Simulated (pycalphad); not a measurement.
All values are pycalphad results on the COST 507 light-alloy database (1999) (1 atm), not direct measurements. These are 1990s assessments: newer ones move some temperatures and phases. Diffusion is slow at the low end, where real alloys seldom reach equilibrium.

Molar enthalpy of Al-7.89Li (at.%) in equilibrium (SER reference):

```tsv
T (°C)	H (kJ/mol)	phases
827	31.90	liquid
787	30.64	liquid
747	29.38	liquid
707	28.12	liquid
687	27.49	liquid
667	26.86	liquid
647	15.88	fcc
627	15.22	fcc
587	13.93	fcc
547	12.67	fcc
507	11.44	fcc
467	10.24	fcc
427	9.06	fcc
387	7.76	fcc + ALLI
347	6.35	fcc + ALLI
307	4.99	fcc + ALLI
267	3.68	fcc + ALLI
227	2.42	fcc + ALLI
187	1.20	fcc + ALLI
147	0.04	fcc + ALLI
107	-1.08	fcc + ALLI
```

Cooling from 667 °C to 647 °C, across the freezing range, releases 11.0 kJ/mol, or 432 J/g. The slope is 32 J/(mol K) in the liquid and 33 J/(mol K) just below the solidus, where it includes any heat of precipitation. Liquidus 656 °C, solidus 649 °C. Changes were sought between steps of 20 K, so a narrower field can be missed.

Database names, with the compositions (at.%) that they take in these runs: ALLI: Al 52 Li 47.
